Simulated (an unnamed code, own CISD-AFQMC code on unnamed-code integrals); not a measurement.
C2H2, SMILES `[C]=C` (charge 0, multiplicity 1).

Z-matrix (Å, degrees):
```
C
C 1 1.2908
H 1 1.0873 2 120.57
H 1 1.0875 3 119.08 2 -180.00
```
Charge 0, multiplicity 1.

Frozen-core correlation energies in cc-pVTZ at a geometry from B3LYP-D3(BJ)/def2-TZVP, on an HF energy of -76.79393 Ha (<S^2> = 0.00, restricted and unstable towards unrestricted orbitals). Wave-function levels are from the unnamed code, the walk from an own CISD-AFQMC code on the unnamed code integrals (time step 0.005/Ha, trial state from CCSD amplitudes, largest double 0.10).

```json
[
 {"level": "MP2", "correlation energy (mHa)": "-282.0"},
 {"level": "CCSD", "correlation energy (mHa)": "-308.7"},
 {"level": "CCSD(T)", "correlation energy (mHa)": "-322.8"}
]
```

Q: What correlation energy does phaseless AFQMC give, and where does it lie among these levels?

A: -323.9 ± 0.3 mHa (one standard error). AFQMC minus each level: MP2 -41.9 mHa, CCSD -15.2 mHa, CCSD(T) -1.1 mHa.
